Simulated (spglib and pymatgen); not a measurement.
Simulated powder pattern, Cu Kα1, λ = 1.54056 Å (kinematic, ideal powder, no thermal factors, no anomalous dispersion; the 14 strongest lines at most, above 1 %, up to 2θ = 90°):

```
2θ (°)  I/Imax (%)
------  ----------
16.45           38
27.89           26
34.66          100
37.31           59
40.44           30
43.93           15
47.25           26
47.73           13
48.79           15
53.79           15
59.00           18
65.59           18
69.43           16
79.18           15
```

**Question.** Pick the candidate that matches the pattern.
A. Y2Ir2O7, Fd-3m, origin choice 1 (No. 227), a = b = c = 10.1857 Å, α = β = γ = 90.00°
B. Y(BIr)4, P4₂/n, origin choice 1 (No. 86), a = b = 7.6150 Å, c = 3.9728 Å, α = β = γ = 90.00°
C. Y3Ni13B2, P6/mmm (No. 191), a = b = 4.9326 Å, c = 10.8520 Å, α = β = 90.00°, γ = 120.00°
D. Y4InIr, F-43m (No. 216), a = b = c = 13.6985 Å, α = β = γ = 90.00°

**Answer.** B, Y(BIr)4, P4₂/n, origin choice 1 (No. 86), a = b = 7.6150 Å, c = 3.9728 Å, α = β = γ = 90.00°

Other candidates: Y3Ni13B2, DFT-relaxed, Materials Project mp-567863; Y2Ir2O7, DFT-relaxed, Materials Project mp-1191749; Y4InIr, DFT-relaxed, Materials Project mp-672679.

The structure is the DFT-relaxed one (GGA, GGA+U or r2SCAN) of Materials Project entry mp-981396. Analysis: spglib and pymatgen, 0.01 Å.
